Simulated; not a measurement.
Spectroscopic constants of CoH, multiplicity 5 (not the ground state: that is measured with 2S+1 = 3). No spin–orbit coupling. Co is treated without relativity.

Constants: fifth-degree fit in 1/R to seven points, most abundant isotopes. In def2 and cc sets the state is the lowest found near the PBE0 minimum, followed along R.

Codes used: the program. Each number belongs to the level named beside it.

```
level               r_e (Å)  ω_e (cm⁻¹)  ω_e x_e (cm⁻¹)  α_e (cm⁻¹)  dipole (D)
------------------  -------  ----------  --------------  ----------  ----------
PBE/def2-TZVPP        1.631        1553              42        0.24        0.28
PBE0/def2-TZVPP       1.628        1648              32        0.19        0.69
wB97X-V/def2-TZVPP    1.623        1690              30        0.18        0.64
CCSD/def2-TZVPP       1.628        1659              31        0.19           -
CCSD(T)/def2-TZVPP    1.624        1657              32        0.20           -
```

Correlated levels freeze the inner cores; with def2 sets outer-core shells near the valence are correlated too.
